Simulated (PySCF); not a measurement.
Gas-phase reaction: 2 Ga(CH₃)₃.NH₃ = 2 GaH₃.NH₃ + 6 CH + 3 H₂

Computed with PySCF (xtb for GFN2) and rigid-rotor harmonic-oscillator thermochemistry at 1 bar. † marks an energy on the PBE0/def2-TZVP geometry and frequencies; other levels use their own. Open shells (unrestricted): CH (multiplicity 2); the rest are closed-shell singlets. GFN2 has no spin-polarisation term. Spin-orbit splitting is ignored; it lowers the true energy and changes the entropy of CH. B3LYP is the form with VWN-RPA correlation. Ga: all electrons, no relativistic terms. Adducts (Ga(CH₃)₃.NH₃, GaH₃.NH₃) have no counterpoise correction, and HF, PBE, BLYP, B3LYP and PBE0 lack dispersion. GaH₃.NH₃: computed as isolated molecules; such fragments, hydroxides, amides, oligomers or adducts are transient or little studied in the gas. Warning, spin contamination: CH (B3LYP/def2-TZVP†, M06-2X/def2-TZVP†, PBE/def2-SVP, PBE/def2-TZVP†, PBE0/def2-SVP†, PBE0/def2-TZVP, r2SCAN/def2-TZVP†, LDA/def2-TZVP†, ωB97X-V/def2-TZVP†).

```json
[
 {"level": "B3LYP/def2-TZVP†", "ΔH°(298 K), kJ": "3727"},
 {"level": "GFN2-xTB", "ΔH°(298 K), kJ": "…"},
 {"level": "M06-2X/def2-TZVP†", "ΔH°(298 K), kJ": "3907"},
 {"level": "PBE/def2-SVP", "ΔH°(298 K), kJ": "4056"},
 {"level": "PBE/def2-TZVP†", "ΔH°(298 K), kJ": "…"},
 {"level": "PBE0/def2-SVP†", "ΔH°(298 K), kJ": "4029"},
 {"level": "PBE0/def2-TZVP", "ΔH°(298 K), kJ": "…"},
 {"level": "r2SCAN/def2-TZVP†", "ΔH°(298 K), kJ": "…"},
 {"level": "LDA/def2-TZVP†", "ΔH°(298 K), kJ": "4540"},
 {"level": "ωB97X-V/def2-TZVP†", "ΔH°(298 K), kJ": "3864"}
]
```

Q: Fill in the missing entries.

A: 
- GFN2-xTB, ΔH°(298 K), kJ: 4177
- PBE/def2-TZVP†, ΔH°(298 K), kJ: 3975
- PBE0/def2-TZVP, ΔH°(298 K), kJ: 3948
- r2SCAN/def2-TZVP†, ΔH°(298 K), kJ: 3899
